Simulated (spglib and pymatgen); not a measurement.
Space group R-3m, hexagonal axes (No. 166); a = b = 5.6578 Å, c = 26.8898 Å, α = β = 90.00°, γ = 120.00°

| atom | site | symmetry | x | y | z |
|---|---|---|---|---|---|
| Pr | 6c | 3m | 0.0000 | 0.0000 | 0.1419 |
| Pr | 3a | -3m | 0.0000 | 0.0000 | 0.0000 |
| Al | 18h | .m | 0.5025 | 0.0049 | 0.0820 |
| Ag | 6c | 3m | 0.0000 | 0.0000 | 0.3353 |
| Ag | 3b | -3m | 0.0000 | 0.0000 | 0.5000 |

How many optical modes are there at Γ, of which symmetry, and which show in IR and Raman spectra?

Point group -3m, 12 atoms in the primitive cell, 36 modes. Γ = 4A1g + A2g + 5Eg + A1u + 6A2u + 7Eu. Acoustic: A2u + Eu. IR active: 5A2u + 6Eu. Raman active: 4A1g + 5Eg. Silent: A2g + A1u. (Labels as in phonopy's character tables, standard setting.)

The structure is the DFT-relaxed one (GGA, GGA+U or r2SCAN) of Materials Project entry mp-1101762. Worked out with spglib and pymatgen to 0.01 Å.
